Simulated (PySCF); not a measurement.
CH6SSiZn (SMILES C[S][Zn][SiH3]), singlet, at a GFN2-xTB geometry (such geometries of metal compounds can be far from the true shape). Base run: PySCF with HF/6-31G, polarisability.

The PySCF input:
```python
from pyscf import gto, scf
from pyscf.prop import polarizability

mol = gto.M(
    atom='''
Zn    0.317312    0.128480    0.161246
S    -0.267708   -0.589488   -1.999942
C    -2.037450   -0.984816   -1.740964
H    -2.146411   -1.774254   -1.001845
H    -2.408904   -1.332122   -2.700493
H    -2.585414   -0.095925   -1.439384
Si    0.811837    0.835264    2.421634
H     0.185699   -0.030301    3.425232
H     0.332145    2.190228    2.704844
H     2.245840    0.834986    2.716229
''',
    basis='6-31g',
    charge=0,
    spin=0,
    verbose=4,
)

mf = scf.RHF(mol)
mf.kernel()
alpha = mf.Polarizability().polarizability()[2, 2]
print('alpha_zz =', alpha)
```

Each row names what was changed in the base input (with any setting that the change needs).

```tsv
change	alpha_zz (bohr³)	basis functions	core-seconds (rough)	outcome
base	96.95	74	3	converged
functional = lda,vwn	119.75	74	20	converged
basis = def2-SVP	93.29	111	7	converged
basis = STO-3G	-	47	-	not converged
finite field (a.u.) = 2e-4; conv_tol = 1e-6	96.90	74	3	converged
finite field (a.u.) = 0.001; conv_tol = 1e-6	96.88	74	3	converged
finite field (a.u.) = 0.02; conv_tol = 1e-11	98.06	74	3	converged
finite field (a.u.) = 0.001; conv_tol = 1e-11	96.95	74	4	converged
functional = camb3lyp	108.24	74	80	converged
finite field (a.u.) = 0.005; conv_tol = 1e-11	97.02	74	3	converged
basis = 6-31G*	97.96	96	6	converged
finite field (a.u.) = 0.05; conv_tol = 1e-11	105.61	74	4	converged
```

Finite-field rows take the second difference of the energy in a field along z; a small field with loose convergence shows SCF noise divided by the square of the field, and a large one adds hyperpolarisability.
